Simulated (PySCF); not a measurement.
Gas-phase reaction: 2 GeCl3 + 2 CCl3 ⇌ 2 GeCl4 + C2Cl4

Energies from PySCF (xtb for GFN2), thermal terms from the rigid-rotor harmonic-oscillator model, ideal gas at 1 bar. † marks an energy on the PBE0/def2-TZVP geometry and frequencies; other levels use their own. CCSD(T) freezes the core. Open shells (unrestricted): GeCl3 (multiplicity 2), CCl3 (multiplicity 2); the rest are closed-shell singlets. GFN2 has no spin-polarisation term. B3LYP is the form with VWN-RPA correlation. Ge: all electrons, no relativistic terms. GeCl3: computed as isolated molecules; such fragments, hydroxides, amides, oligomers or adducts are transient or little studied in the gas. CCSD(T) isn't extrapolated to the basis-set limit. The harmonic model lacks anharmonicity and excited electronic states, which grow with temperature; levels with a mode under 35 cm⁻¹ are left out. Soft modes under 120 cm⁻¹ make the harmonic entropy rough for C2Cl4.

ΔH° and ΔS° at 298 K: B3LYP/def2-TZVP† -597 kJ, -237 J/K; BLYP/def2-TZVP† -558 kJ, -237 J/K; CCSD(T)/def2-SVP† -701 kJ, -237 J/K; GFN2-xTB -586 kJ, -226 J/K; PBE0/def2-QZVP† -618 kJ, -237 J/K.

Problem. With the heat capacities included, give log10 K (1 bar) at 1000, 1200, 1400, 1800, 2000 K from B3LYP/def2-TZVP†, BLYP/def2-TZVP†, CCSD(T)/def2-SVP†, GFN2-xTB, PBE0/def2-QZVP†.

Solution. 
```csv
T (K),B3LYP/def2-TZVP†,BLYP/def2-TZVP†,CCSD(T)/def2-SVP†,GFN2-xTB,PBE0/def2-QZVP†
1000,19.0,17.0,24.5,19.1,20.2
1200,13.9,12.2,18.5,14.1,14.9
1400,10.3,8.9,14.2,10.5,11.1
1800,5.5,4.4,8.5,5.8,6.1
2000,3.8,2.8,6.6,4.2,4.4
```
